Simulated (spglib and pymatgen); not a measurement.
**Ba$_{5}$Cd$_{2}$Sb$_{5}$F: a form to analyse**

An unreduced description of a crystal follows.

```xyz
26
Lattice="0.0000 0.0000 15.5617 2.4939 11.7613 0.0000 0.0000 23.5226 15.5617" Properties=species:S:1:pos:R:3 pbc="T T T"
Ba     0.5964    22.8261    21.7032
Ba     0.5964    18.7496    23.7589
Ba     0.5964     3.9351     6.1414
Ba     0.5964    25.2113    17.8128
Ba     0.5964     8.1504    11.8666
Ba     0.5964     8.1504    15.9780
Ba     0.5964    18.7496    19.6475
Ba     0.5964    25.2113    25.5936
Ba     0.5964    22.9649    13.9223
Ba     0.5964     4.0739    13.9223
Cd     0.5964    16.5903    11.4200
Cd     0.5964    10.3097     8.6438
Cd     0.5964    10.3097    19.2009
Cd     0.5964    16.5903    16.4246
F      0.5964     9.9193    13.9223
F      0.5964    16.9807    21.7032
Sb     0.5964    21.7111    17.6556
Sb     0.5964    13.2265     7.5653
Sb     0.5964     5.1889     9.8747
Sb     0.5964    13.6735    15.3462
Sb     0.5964    13.6735    12.4984
Sb     0.5964    13.2265    20.2793
Sb     0.5964    18.3451    13.9223
Sb     0.5964     8.5549     6.1414
Sb     0.5964     5.1889     2.4082
Sb     0.5964    21.7111    25.7508
```

Q: Determine the space group and list the independent atoms.

A: Orthorhombic, point group mmm, Pearson symbol oS52; the primitive cell holds 26 atoms. Sites, in one of the equivalent choices of origin:

Space group Cmcm (No. 63); a = 4.988 Å, b = 23.523 Å, c = 15.562 Å, α = 90.00°, β = 90.00°, γ = 90.00°

| atom | site | symmetry | x | y | z |
|---|---|---|---|---|---|
| Ba | 4a | 2/m.. | 0.0000 | 0.0000 | 0.0000 |
| Ba | 4c | m2m | 0.0000 | 0.0955 | 0.2500 |
| Ba | 4c | m2m | 0.0000 | 0.1014 | 0.7500 |
| Ba | 8f | m.. | 0.0000 | 0.7253 | 0.1179 |
| Cd | 8f | m.. | 0.0000 | 0.3665 | 0.0892 |
| Sb | 8f | m.. | 0.0000 | 0.4905 | 0.1585 |
| Sb | 4c | m2m | 0.0000 | 0.2919 | 0.2500 |
| Sb | 8f | m.. | 0.0000 | 0.1488 | 0.0101 |
| F | 4c | m2m | 0.0000 | 0.6501 | 0.2500 |

Structure: Materials Project mp-865528, relaxed with DFT. Worked out with spglib and pymatgen to 0.01 Å.
